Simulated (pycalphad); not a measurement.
Computed with pycalphad from the COST 507 light-alloy database (1999), at 1 atm. These are 1990s assessments: newer ones move some temperatures and phases. Phase fractions are per mole of atoms. Diffusion is slow at the low end, where real alloys seldom reach equilibrium.

Q: Give the equilibrium state of Ti-24.6Ta (at.%) at 500 K.

A: hcp, fraction 0.745, with 0.53 Ta at.%; bcc, fraction 0.255, with 94.8 Ta at.%.

Q: Give the equilibrium state of Ti-24.6Ta (at.%) at 2200 K.

A: liquid, fraction 0.823, with 22.4 Ta at.%; bcc, fraction 0.177, with 34.7 Ta at.%.
